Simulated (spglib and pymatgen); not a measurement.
Space group Pnma (No. 62); a = 6.9170 Å, b = 4.2535 Å, c = 7.3936 Å, α = β = γ = 90.00°

```csv
atom,site,symmetry,x,y,z
Er,4c,.m.,0.4969,0.2500,0.2012
Si,4c,.m.,0.1875,0.7500,0.0878
Pt,4c,.m.,0.2001,0.2500,0.9153
```

List all atoms of the conventional cell.

12 atoms, in fractional coordinates:

```tsv
atom	x	y	z
Er	0.0031	0.7500	0.7012
Er	0.4969	0.2500	0.2012
Er	0.5031	0.7500	0.7988
Er	0.9969	0.2500	0.2988
Si	0.1875	0.7500	0.0878
Si	0.3125	0.2500	0.5878
Si	0.6875	0.7500	0.4122
Si	0.8125	0.2500	0.9122
Pt	0.2001	0.2500	0.9153
Pt	0.2999	0.7500	0.4153
Pt	0.7001	0.2500	0.5847
Pt	0.7999	0.7500	0.0847
```

The structure is the DFT-relaxed one (GGA, GGA+U or r2SCAN) of Materials Project entry mp-1102879. By spglib and pymatgen, symprec 0.01 Å.
